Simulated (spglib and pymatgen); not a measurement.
# HoS₂: one structure

A powder of HoS$_{2}$ is tetragonal.

Simulated powder pattern, Mo Kα, λ = 0.71073 Å (kinematic, ideal powder, no thermal factors, no anomalous dispersion; the 18 strongest lines at most, above 1 %, up to 2θ = 45°):

```tsv
2θ (°)	I/Imax (%)
10.32	28
11.82	100
15.05	40
15.51	12
15.92	16
18.28	67
18.84	48
21.35	31
23.77	15
24.47	32
26.49	9.9
28.15	12
28.62	29
29.93	8.5
30.37	11
35.60	11
35.68	19
39.77	8.7
```

Q: Index the lines and give the lattice centring and cell parameters.

A: Centring P, a = b = 3.837 Å, c = 7.902 Å, α = β = γ = 90.00°. Lines: 10.32° (002), 11.82° (101), 15.05° (110), 15.51° (003), 15.92° (111), 18.28° (112), 18.84° (103), 21.35° (200), 23.77° (202), 24.47° (211), 26.49° (203), 28.15° (105), 28.62° (213), 29.93° (204), 30.37° (220), 35.60° (215), 35.68° (312), 39.77° (216). The structure behind the pattern has space group P4/nmm, origin choice 1 (No. 129); the lines alone need not fix it.

Coordinates from mp-1018727 of the Materials Project (computed, not measured). Analysis: spglib and pymatgen, 0.01 Å.
